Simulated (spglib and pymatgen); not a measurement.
Space group R-3, hexagonal axes (No. 148); a = 8.5892 Å, b = 8.5892 Å, c = 23.0869 Å, α = 90.00°, β = 90.00°, γ = 120.00°

```csv
atom,site,symmetry,x,y,z
Sr,3a,-3.,0.0000,0.0000,0.0000
Sr,3b,-3.,0.0000,0.0000,0.5000
Cr,6c,3.,0.0000,0.0000,0.1500
Sn,6c,3.,0.0000,0.0000,0.3507
P,18f,1,0.2912,0.0034,0.2483
O,18f,1,0.2172,0.0264,0.3073
O,18f,1,0.0530,0.2143,0.1974
O,18f,1,0.1985,0.1507,0.0926
O,18f,1,0.0024,0.1813,0.5883
```

Q: List the spots of the zero-order Laue zone for the beam along [210].

A: one of each Friedel pair, out to 0.53 1/Å (kinematic intensities, thin crystal, no double diffraction; above 0.5 % of the strongest):

| hkl | g (1/Å) | d (Å) | I (%) |
|---|---|---|---|
| 003 | 0.130 | 7.696 | 2.6 |
| 1 -2 0 | 0.233 | 4.295 | 77 |
| 1 -2 3 | 0.267 | 3.750 | 96 |
| 1 -2 -3 | 0.267 | 3.750 | 46 |
| 1 -2 6 | 0.349 | 2.866 | 95 |
| 1 -2 -6 | 0.349 | 2.866 | 100 |
| 009 | 0.390 | 2.565 | 5.8 |
| 1 -2 9 | 0.454 | 2.202 | 6.4 |
| 1 -2 -9 | 0.454 | 2.202 | 12 |
| 2 -4 0 | 0.466 | 2.147 | 5.0 |
| 2 -4 3 | 0.483 | 2.068 | 10 |
| 2 -4 -3 | 0.483 | 2.068 | 1.6 |
| 0 0 12 | 0.520 | 1.924 | 67 |
| 2 -4 6 | 0.533 | 1.875 | 61 |
| 2 -4 -6 | 0.533 | 1.875 | 62 |

Coordinates from mp-560855 of the Materials Project (computed, not measured). (spglib and pymatgen; tolerance 0.01 Å.)
